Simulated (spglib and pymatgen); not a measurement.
```cif
data_Si5Yb3
_chemical_formula_sum 'Yb3 Si5'
_space_group_name_H-M_alt 'P-62m'
_space_group_IT_number 189
_space_group_name_Hall 'P -6 -2'
_cell_length_a 6.90923
_cell_length_b 6.90923
_cell_length_c 4.23871
_cell_angle_alpha 90.000
_cell_angle_beta 90.000
_cell_angle_gamma 120.000
loop_
_atom_site_label
_atom_site_type_symbol
_atom_site_symmetry_multiplicity
_atom_site_Wyckoff_symbol
_atom_site_fract_x
_atom_site_fract_y
_atom_site_fract_z
_atom_site_occupancy
Yb1 Yb 3 f 0.00000 0.66407 0.00000 1
Si1 Si 2 d 0.33333 0.66667 0.50000 1
Si2 Si 3 g 0.68227 0.68227 0.50000 1
```

Question: Compute the powder pattern for Cu Kα1 radiation (λ = 1.54056 Å).

Answer: Simulated powder pattern, Cu Kα1, λ = 1.54056 Å (kinematic, ideal powder, no thermal factors, no anomalous dispersion; the 30 strongest lines at most, above 1 %, up to 2θ = 90°):

```tsv
2θ (°)	I/Imax (%)	hkl
20.94	20	(0001)
25.77	54	(1 1 -2 0)
33.43	100	(1 1 -2 1)
42.62	11	(0002)
45.44	27	(3 0 -3 0)
50.48	19	(1 1 -2 2)
50.53	14	(3 0 -3 1)
52.97	8.2	(2 2 -4 0)
57.57	21	(2 2 -4 1)
64.05	19	(3 0 -3 2)
66.07	1.0	(0003)
70.24	7.1	(2 2 -4 2)
72.17	11	(1 1 -2 3)
72.30	6.5	(4 1 -5 0)
76.24	19	(4 1 -5 1)
83.84	3.3	(3 0 -3 3)
83.97	4.5	(3 3 -6 0)
87.72	8.2	(4 1 -5 2)
87.76	3.0	(3 3 -6 1)
89.55	6.5	(2 2 -4 3)
```

Coordinates from mp-349 of the Materials Project (computed, not measured). Worked out with spglib and pymatgen to 0.01 Å.
